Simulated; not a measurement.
**A self-consistent single point of LiIn3 (P1, 4 atoms in the cell) with the unnamed code**

Method: PBEsol, default PAW files made with PBE (plane waves; the unnamed code).

The input file:

Input for the unnamed code:
```yaml
crystal:
  lattice:
    - [-2.238015, 2.238015, 4.592980]
    - [2.238015, -2.238015, 4.592980]
    - [2.238015, 2.238015, -4.592980]
  atoms:
    - { symbol: Li, position_ang: [0.029235, -0.007191, -0.023511] }
    - { symbol: In, position_ang: [0.012658, 2.252361, 2.311445] }
    - { symbol: In, position_ang: [2.225265, 0.005539, 2.302144] }
    - { symbol: In, position_ang: [-0.029146, -0.012696, 4.595897] }
kpoints:
  mp_grid: { grid: [7, 7, 8] }
hamiltonian:
  xc: pbesol
  pseudopotentials: { kind: paw }
scf:
  occupations: { method: methfessel_paxton, width: 0.05 eV }
output:
  forces: true
  eigenvalues: true
  stress: true
```

Output (repeated stretches shortened):

```
WARN basis.ecutwfc = 420 eV, the default
WARN dft: RAYON_NUM_THREADS=1 ignored (pool sized by the plan → 1); use --threads N
Pseudopotentials: kind: paw
Pseudopotential: Li, paw, valence charge 3
Pseudopotential: In, paw, valence charge 13
Crystal: 4 atoms, lattice volume = 92.020 Å³
Basis set: ecut = 420 eV, 1815 PW (Γ), exchange–correlation on 80×80×80 points (8 copies of the dense FFT grid, shifted against one another)
Bands: 26, of which v1, the nominal top of the filled ones, is band 21 counted from 1 (20 counted from 0)
Symmetry: 1 space group operations
Space group: P1 (ITA 1), of the structure as read, at distance tolerance 4.5e-5 Å
k-points: 197 of 392 (time reversal used)
PAW frozen core: In, regenerated for the run's functional, and the local potential with it
Initial density: superposition of atomic densities (neutral atoms: chi_scale 0, normalization atom), corrected by the library's trained network
Initial wavefunctions: pseudopotential atomic-orbital guess
Eigensolver: davidson
Functional: x = pbesol(κ = 0.804, μ = 0.12345679012345678), c = pbesol(β = 0.046)
SCF iter   1: F=—  HF=-16779.871724 eV  |F-HF|=—  |Δ(HF+E_count)|=         —  Δρ=3.00e-3  dr2=8.65e-3  ethr=1.77e-3  ⟨swp⟩=6.6  Hψ=23381  notcnv=0
all-band conjugate gradients solve this SCF's bands
preconditioner: auto → Kerker (q_TF=auto, 2.394 Å⁻¹)
SCF iter   2: F=—  HF=-16779.865498 eV  |F-HF|=—  |Δ(HF+E_count)|=   6.23e-3  S|Δr|=    0.00e0  Δρ=1.54e-3  dr2=3.08e-3  ethr=2.06e-5  ⟨swp⟩=2.5  Hψ=10996  notcnv=0  defer=42
SCF iter   3: F=—  HF=-16779.864479 eV  |F-HF|=—  |Δ(HF+E_count)|=   1.02e-3  S|Δr|=    0.00e0  Δρ=4.93e-4  dr2=2.91e-4  ethr=7.33e-6  ⟨swp⟩=2.0  Hψ=9089  notcnv=0  defer=42
SCF iter   4: F=—  HF=-16779.864445 eV  |F-HF|=—  |Δ(HF+E_count)|=   3.41e-5  S|Δr|=    0.00e0  Δρ=3.78e-4  dr2=1.07e-4  ethr=6.93e-7  ⟨swp⟩=2.0  Hψ=8918  notcnv=0  defer=42
SCF iter   5: F=—  HF=-16779.864393 eV  |F-HF|=—  |Δ(HF+E_count)|=   5.22e-5  S|Δr|=    0.00e0  Δρ=6.52e-5  dr2=3.64e-6  ethr=2.55e-7  ⟨swp⟩=2.0  Hψ=8561  notcnv=0  defer=42
SCF iter   6: F=—  HF=-16779.864393 eV  |F-HF|=—  |Δ(HF+E_count)|=   2.67e-7  S|Δr|=    0.00e0  Δρ=2.81e-5  dr2=7.64e-7  ethr=8.67e-9  ⟨swp⟩=2.0  Hψ=8839  notcnv=0  defer=42
SCF iter   7: F=-16779.864393 eV  HF=-16779.864393 eV  |F-HF|=2.22e-8  |Δ(HF+E_count)|=   2.91e-7  S|Δr|=    0.00e0  Δρ=4.73e-6  dr2=3.18e-8  ethr=2.38e-10  ⟨swp⟩=5.5  Hψ=23261  notcnv=0
SCF 1 converged in 7 iterations: F = -16779.864393 eV  dr2 = 3.18e-8
SCF converged after 7 iterations
Stability not checked (fill_not_monotonic)
Free energy (F): -16779.864393 eV
Harris-Foulkes:  -16779.864393 eV  (|F-HF|=2.22e-8)
Internal energy: -16779.864342 eV  (E = F + TS)
E sigma→0 (E₀):  -16779.864380 eV
Entropy (-TS):   -0.000051 eV (-0.013 meV/atom)
Fermi energy:    9.076935 eV
Step filling:    the computed levels leave a gap of 0.0094 eV = 0.2 smearing widths
--- Per-component energies (eV) ---
  E_band       = -183.692517
  E_kinetic    = 748.641391
  E_local      = -3588.339682  (includes V_loc(G=0)·N_el)
  E_nonlocal   = 1068.754482
  E_hartree    = 1406.598877
  E_xc         = -652.844192
  E_vxc        = -315.355571  (∫ρ·V_xc dr)
  E_paw        = -12265.594748  (= ΣΔE_a)
  E_vpaw       = -910.582515  (= ΣTr[D̂ρ^β])
  E_aug_tail   = 0.000090  (compensation charges beyond the density's cutoff)
  E_ewald      = -3497.788268
  E_core_change = 0.707707  (= ΣΔE_core)
  E_smearing   = -0.000051  (= −TS)
  E_closure    = 0.000000  (closes the sum)
  Σ components = -16779.864393   (vs F -16779.864393, Δ=0.00e0)
--- Forces (eV/Å), atoms counted from 1 ---
  atom   1  Li    -0.05344834     0.00217565     0.04095508
  atom   2  In    -0.07551825    -0.03278763    -0.03838660
  atom   3  In     0.04868399    -0.00423322    -0.03187899
  atom   4  In     0.08028096     0.03484579     0.02930693
  max |Σ_I F_I| component: 3.58e-6 eV/Å
--- Stress (GPa, compression-positive) ---
       -1.119998       0.296357      -0.057102
        0.296357      -1.002066       0.067670
       -0.057102       0.067670      -0.445014
  P = ⅓ Tr σ = -0.8557 GPa (-8.557 kbar)
  The stress holds the Pulay correction. Without it, at fixed plane waves, as pw.x and ABINIT print it: P = -0.8872 GPa
--- Band table (eV; the first three rows and the last of 197) ---
  k-point 0: bands = ["-37.2385", "-5.7784", "-5.6328", "-5.6138", "-5.5244", "-5.5208", "-5.4942", "-5.4918", "-5.4033", "-5.3282", "-5.3004", "-5.2561", "-5.1971", "-5.1677", "-5.1638", "-5.0415", "-0.2169", "7.1224", "7.4462", "8.3665", "9.0811", [...]
  k-point 1: bands = ["-37.2385", "-5.7381", "-5.6044", "-5.5994", "-5.5185", "-5.5119", "-5.5040", "-5.4875", "-5.3734", "-5.3240", "-5.2954", "-5.2780", "-5.2182", "-5.1972", "-5.1846", "-5.0827", "0.0194", "6.9333", "7.2835", "7.3026", "8.3108", [...]
  k-point 2: bands = ["-37.2384", "-5.6756", "-5.5778", "-5.5612", "-5.5055", "-5.4928", "-5.4772", "-5.4615", "-5.3795", "-5.3209", "-5.3132", "-5.2842", "-5.2569", "-5.2507", "-5.2469", "-5.1135", "0.7358", "5.7604", "6.7227", "6.7727", "7.4610", [...]
  k-point 196: bands = ["-37.2384", "-5.6545", "-5.6211", "-5.5360", "-5.5113", "-5.4960", "-5.4748", "-5.4288", "-5.4141", "-5.3292", "-5.3117", "-5.2991", "-5.2779", "-5.2276", "-5.2134", "-5.1153", "1.1794", "4.9821", "5.5609", "7.2944", [...]
```

The run converged in 7 iterations.

The starting cell comes from a database of computed structures (which also holds hypothetical and non-ambient phases and stackings), without a prior relaxation at this level. Its atoms were displaced at random from the sites of space group no. 139. The unnamed code's pressure includes its estimate of the finite-basis (Pulay) stress.
